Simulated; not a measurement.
System: H vacancy in RbCaH3 (Pm-3m) (charge state +1). The step: a nearby H atom hops onto the vacant site; the atom moves 2.90 Å along (-0.45, 0.45, 0.00) of the unit cell; the moving atom starts with neighbours Ca at 2.24, Ca at 2.32 Å and ends with Ca at 2.24, Ca at 2.32 Å. DFT values are from the program (plane-wave PAW, 420 eV unless said) in a cell of 40 host sites, spin-restricted, static, with no finite-size correction. The charge state is imposed; whether it is stable for some Fermi level was not computed. Forms of the defect that were not tried may lie lower. For the PBE band: the program found a first-order saddle point.

```
Level                                                                           Forward barrier (eV)  Cost of the band or of the saddle's single point
------------------------------------------------------------------------------  --------------------  ------------------------------------------------
CHGNet universal potential (has no charge state), its own band                                  0.27                                                 -
PBE, a 2×2×2 k-point mesh shifted by half a step, band relaxed                                  0.30            about 24 core-minutes (a rough figure)
r2SCAN at 500 eV, a 2×2×2 k-point mesh shifted by half a step, same geometries                  0.33                      very roughly 80 core-seconds
```

The program is a quantum-chemistry and plane-wave code.
